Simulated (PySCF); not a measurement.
BClH4O2SSi, SMILES Cl[SiH2]SB(O)O. Atoms are numbered in the order given.

```xyz
10

Si     1.2751    -0.6854     0.3712
Cl     1.8478     0.1415    -1.4472
S     -0.2589     0.4699     1.3370
B     -1.6702     0.1696     0.1798
O     -2.8542     0.8190     0.3402
O     -1.5081    -0.7120    -0.8377
H      0.8538    -2.0849     0.1361
H      2.4371    -0.6160     1.2916
H     -2.8741     1.4464     1.0723
H     -2.2880    -0.7778    -1.4053
```

Geometry optimised at B3LYP-D3(BJ)/def2-SVP. This is a generated structure with no PubChem entry under its InChIKey; it may be hypothetical. Other conformers were not sampled.

Two levels are set side by side: PBE/pcSseg-1 (PySCF) and PBE0/pcSseg-1 (PySCF). GIAO shifts against BF3 (¹¹B), H2O (¹⁷O), H2S (³³S), HCl (³⁵Cl), TMS (²⁹Si), TMS (¹H) at the same level; non-relativistic, no solvent, atoms listed together averaged. Without spin–orbit terms, shifts of atoms bonded to Cl or Br come out too high at both levels. Differences are taken from unrounded values.

```
quantity                 PBE
----------------------  ----
δ(²⁹Si) of Si1 (ppm)     4.1
δ(³⁵Cl) of Cl2 (ppm)    44.2
δ(³³S) of S3 (ppm)      76.3
δ(¹¹B) of B4 (ppm)      16.5
δ(¹H) of H9, H10 (ppm)  4.45
```

Q: These are the PBE values. What does PBE0 give? (The exact figures need the calculation; the answer reports its results.)

A: 
```csv
quantity,PBE0,PBE minus PBE0
δ(²⁹Si) of Si1 (ppm),3.3,0.8
δ(³⁵Cl) of Cl2 (ppm),24.7,19.6
δ(³³S) of S3 (ppm),57.5,18.8
δ(¹¹B) of B4 (ppm),17.2,-0.7
"δ(¹H) of H9, H10 (ppm)",4.51,-0.06
```

Rough cost on one machine, each run with all the roots and properties that it gave: PBE0 against PBE within a factor of 2.
